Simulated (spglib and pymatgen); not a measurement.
```cif
data_Ca3Fe6O72P18Sb6
_chemical_formula_sum 'Ca3 Fe6 Sb6 P18 O72'
_space_group_name_H-M_alt 'R-3 :H'
_space_group_IT_number 148
_space_group_name_Hall '-R 3'
_cell_length_a 8.44358
_cell_length_b 8.44358
_cell_length_c 22.47786
_cell_angle_alpha 90.000
_cell_angle_beta 90.000
_cell_angle_gamma 120.000
loop_
_atom_site_label
_atom_site_type_symbol
_atom_site_symmetry_multiplicity
_atom_site_Wyckoff_symbol
_atom_site_fract_x
_atom_site_fract_y
_atom_site_fract_z
_atom_site_occupancy
Ca1 Ca 3 a 0.00000 0.00000 0.00000 1
Fe1 Fe 6 c 0.00000 0.00000 0.14690 1
Sb1 Sb 6 c 0.00000 0.00000 0.35217 1
P1 P 18 f 0.29110 0.00300 0.24970 1
O1 O 18 f 0.22310 0.07790 0.30270 1
O2 O 18 f 0.13757 0.21863 0.40323 1
O3 O 18 f 0.00980 0.20270 0.19220 1
O4 O 18 f 0.16920 0.19310 0.08440 1
```

### Question
Compute the powder pattern for neutron radiation (λ = 1.5401 Å).

### Answer
Simulated powder pattern, neutron, λ = 1.5401 Å (kinematic, ideal powder, no thermal factors, coherent scattering alone; the 30 strongest lines at most, above 1 %, up to 2θ = 90°):

```csv
2θ (°),I/Imax (%),hkl
14.43,21,(0 1 -1 2)
19.90,23,(1 0 -1 4)
24.17,100,(2 -1 -1 3)+(1 1 -2 3)
29.11,30,(0 2 -2 4)
31.90,30,(2 -1 -1 6)+(1 1 -2 6)
32.61,21,(3 -1 -2 1)+(2 1 -3 1)
38.81,37,(3 0 -3 3)+(0 3 -3 3)
43.14,33,(3 -1 -2 7)+(2 1 -3 7)
44.28,22,(0 3 -3 6)+(3 0 -3 6)
44.54,19,(2 2 -4 3)+(4 -2 -2 3)
46.01,24,(3 -2 -1 8)+(1 2 -3 8)
49.51,22,(4 -2 -2 6)+(2 2 -4 6)
52.41,35,(2 1 -3 10)+(3 -1 -2 10)
53.37,20,(1 3 -4 7)+(4 -3 -1 7)
57.71,42,(4 1 -5 0)+(1 4 -5 0)
61.51,27,(1 3 -4 10)+(4 -3 -1 10)
62.38,15,(5 -2 -3 7)+(3 2 -5 7)
63.18,17,(2 0 -2 14)
63.27,18,(5 -1 -4 6)+(1 4 -5 6)
66.09,16,(1 1 -2 15)+(2 -1 -1 15)
66.35,17,(3 3 -6 0)
74.05,23,(6 -1 -5 4)+(5 1 -6 4)
75.43,13,(3 1 -4 14)+(4 -1 -3 14)
76.14,18,(0 0 0 18)
78.61,24,(6 -1 -5 7)+(5 1 -6 7)
81.85,14,(4 3 -7 4)+(7 -3 -4 4)
83.46,18,(2 5 -7 3)+(7 -2 -5 3)
87.11,16,(7 -2 -5 6)+(2 5 -7 6)
88.33,19,(3 4 -7 8)+(7 -4 -3 8)
88.37,17,(1 5 -6 11)+(6 -5 -1 11)
```

Coordinates from mp-698695 of the Materials Project (computed, not measured). (spglib and pymatgen; tolerance 0.01 Å.)
